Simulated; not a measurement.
A run for the program: U-B97M-V/def2-TZVPP on NaH-, 2S+1 = 2, a spin state set in the input, which need not be the lowest, a point of a bond scan (R = 2.037 Å). Charge -1.

Input for the program:
```yaml
crystal:
  periodic: [false, false, false]
  atoms:
    - {symbol: H, position_ang: [0.00000000, 0.00000000, 0.00000000]}
    - {symbol: Na, position_ang: [0.00000000, 0.00000000, 2.03749700]}
basis:
  gaussian:
    orbitals: def2-TZVPP
    pivot_positions_ang: [[0.00000000, 0.00000000, 0.00000000], [0.00000000, 0.00000000, 2.03749700]]
hamiltonian:
  xc: {name: B97M-V}
total_charge: -1
magnetization: {spin_polarized: true, initial_magnetization: 1}
output: {forces: true, orbitals: {seedname: ./end}}
```

**Question.** Give the final energy of this run.

**Answer.** -162.8197 hartree.
